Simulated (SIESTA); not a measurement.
Input and output of a self-consistent single point for KCl (I4mm, 2 atoms in the cell) (SIESTA).

Method: GGA PBE, numerical atomic orbitals DZP, PseudoDojo PBE standard norm-conserving potentials (rewritten from UPF to PSML) in SIESTA.

```yaml
crystal:
  lattice:
    - [0.00000, 3.13557, 3.13557]
    - [3.13557, 0.00000, 3.13557]
    - [3.13557, 3.13557, 0.00000]
  atoms:
    - { symbol: K, position: [0.00797, 0.00797, 0.99203] }
    - { symbol: Cl, position: [0.50000, 0.50000, 0.50000] }
```

Reference input (self-consistent single point, DFT, GGA PBE, numerical atomic orbitals DZP, PseudoDojo PBE standard norm-conserving potentials (rewritten from UPF to PSML)): XC.functional = GGA; XC.authors = PBE; potentials = PseudoDojo PBE standard; PAO.BasisSize = DZP; PAO.EnergyShift = 0.005 Ry; MeshCutoff = 350 Ry; kgrid.MonkhorstPack = 7 7 7; OccupationFunction = FD; ElectronicTemperature = 0.02 eV; MaxSCFIterations = 150; SCF.Mixer.Method = Broyden; SCF.Mixer.Weight = 0.2. This run's input differs from it in these lines:

```diff
@@ -28,5 +28,5 @@
 %block kgrid.MonkhorstPack
-    7   0   0  0.0
-    0   7   0  0.0
-    0   0   7  0.0
+    5   0   0  0.5
+    0   5   0  0.5
+    0   0   5  0.5
 %endblock kgrid.MonkhorstPack
```

The program printed (abridged):

```
        iscf     Eharris(eV)        E_KS(eV)     FreeEng(eV)     dDmax    Ef(eV) dHmax(eV)
   scf:    1    -1267.583919    -1267.046613    -1267.046613  0.562154 -4.872958  2.565129
   scf:    2    -1267.313076    -1267.188185    -1267.188185  0.070571 -5.265715  1.530956
   scf:    3    -1267.315374    -1267.273245    -1267.273245  0.113136 -5.965387  0.295760
   scf:    4    -1267.276887    -1267.275304    -1267.275304  0.022850 -6.128563  0.080084
   scf:    5    -1267.275580    -1267.275458    -1267.275458  0.009017 -6.196590  0.020114
   scf:    6    -1267.275490    -1267.275474    -1267.275474  0.003056 -6.188014  0.010054
   scf:    7    -1267.275485    -1267.275480    -1267.275480  0.002521 -6.178949  0.001788
   scf:    8    -1267.275480    -1267.275480    -1267.275480  0.000367 -6.177678  0.000083
   scf:    9    -1267.275480    -1267.275480    -1267.275480  0.000017 -6.177612  0.000035
SCF Convergence by DM+H criterion
max |DM_out - DM_in|         :     0.0000173279
max |H_out - H_in|      (eV) :     0.0000350844
SCF cycle converged after 9 iterations

Using DM_out to compute the final energy and forces

siesta: E_KS(eV) =            -1267.2755

siesta: E_KS - E_eggbox =     -1267.2755

siesta: Atomic forces (eV/Ang):
     1    0.000117    0.000117   -0.093546
     2   -0.000118   -0.000118    0.093817
   Tot   -0.000002   -0.000002    0.000271
   Max    0.093817
   Res    0.054087    sqrt( Sum f_i^2 / 3N )
   Max    0.093817    constrained

Stress tensor Voigt[x,y,z,yz,xz,xy] (kbar):      -17.76      -17.76      -18.65        0.10        0.10        0.10
(Free)E + p*V (eV/cell)    -1266.5807
Target enthalpy (eV/cell)    -1267.2755

siesta: Program's energy decomposition (eV):
siesta: FreeEng =     -1267.275480

   [... lines left out ...]
siesta:    -0.011083    0.000064    0.000065
siesta:     0.000064   -0.011083    0.000065
siesta:     0.000065    0.000065   -0.011641

siesta: Cell volume =         61.656294 Ang**3

siesta: Pressure (static):
siesta:                Solid            Molecule  Units
siesta:           0.00012273          0.00010576  Ry/Bohr**3
siesta:           0.01126886          0.00971010  eV/Ang**3
siesta:          18.05470626         15.55729112  kBar
```

The run converged in 9 iterations. Against the reference run the free energy stays essentially unchanged (within 1 meV/atom), the pressure stays at 1.81 GPa, the largest force stays at 0.094 eV/Å and the gap on the mesh goes from 5.144 to 5.423 eV.

The starting cell has typed, rounded lattice constants, without a prior relaxation at this level. Its lattice was rescaled by up to half a per cent. One atom was moved a little off its site on purpose. Values carry the incompleteness of an atom-centred basis. The basis of the alkali or alkaline-earth atoms may lack their empty d shell, which can raise the gap. Another mesh or the band path of this cell gives a smaller gap, so this value is not converged in the mesh.
